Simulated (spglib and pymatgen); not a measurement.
Simulated powder pattern, Co Kα, λ = 1.79026 Å (kinematic, ideal powder, no thermal factors, no anomalous dispersion; the 14 strongest lines at most, above 1 %, up to 2θ = 90°):

```csv
2θ (°),I/Imax (%)
8.36,13
21.93,10
32.57,85
35.43,100
39.79,12
44.71,12
48.88,44
49.84,18
56.22,15
61.81,26
63.60,18
74.96,17
79.30,13
84.14,13
```

**Question.** To which candidate does the pattern belong?
A. V2PbO6, C2/m (No. 12), a = 15.9123 Å, b = 3.6623 Å, c = 9.4587 Å, α = γ = 90.00°, β = 109.31°
B. BaTiO3, C222₁ (No. 20), a = 5.7768 Å, b = 9.9505 Å, c = 14.0190 Å, α = β = γ = 90.00°
C. Ba5V5O14, P-3m1 (No. 164), a = b = 5.8842 Å, c = 12.2844 Å, α = β = 90.00°, γ = 120.00°
D. V4Ag2O11, C2/m (No. 12), a = 15.2260 Å, b = 3.5581 Å, c = 9.4077 Å, α = γ = 90.00°, β = 127.10°

**Answer.** C, Ba5V5O14, P-3m1 (No. 164), a = b = 5.8842 Å, c = 12.2844 Å, α = β = 90.00°, γ = 120.00°

Other candidates: BaTiO3, DFT-relaxed, Materials Project mp-558125; V4Ag2O11, DFT-relaxed, Materials Project mp-19402; V2PbO6, DFT-relaxed, Materials Project mp-21126.

Coordinates from mp-19088 of the Materials Project (computed, not measured). By spglib and pymatgen, symprec 0.01 Å.
